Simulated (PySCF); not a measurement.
Gas-phase reaction: 4 SiHF3 + F2 + 2 FO = 4 SiF4 + 2 H2O

Computed with PySCF (xtb for GFN2) and rigid-rotor harmonic-oscillator thermochemistry at 1 bar. Table values come from the NASA 1993 polynomials. † marks an energy on the PBE0/def2-TZVP geometry and frequencies; other levels use their own. Open shells (unrestricted): FO (multiplicity 2); the rest are closed-shell singlets. GFN2 has no spin-polarisation term. Spin-orbit splitting is ignored; it lowers the true energy and changes the entropy of FO. The table's entry may be an old estimate for SiHF3, FO (not checked at source).

```json
[
 {"level": "table", "ΔH°(298 K), kJ": "-2357.8"},
 {"level": "GFN2-xTB", "ΔH°(298 K), kJ": "-1938.1"},
 {"level": "M06-2X/def2-TZVP†", "ΔH°(298 K), kJ": "-2352.8"},
 {"level": "PBE/def2-SVP", "ΔH°(298 K), kJ": "-2026.0"},
 {"level": "PBE/def2-TZVP†", "ΔH°(298 K), kJ": "(withheld)"},
 {"level": "PBE0/def2-SVP†", "ΔH°(298 K), kJ": "(withheld)"},
 {"level": "LDA/def2-TZVP†", "ΔH°(298 K), kJ": "(withheld)"}
]
```

Q: Complete the blanks.

A: 
- PBE/def2-TZVP†, ΔH°(298 K), kJ: -2133.3
- PBE0/def2-SVP†, ΔH°(298 K), kJ: -2113.6
- LDA/def2-TZVP†, ΔH°(298 K), kJ: -2299.9
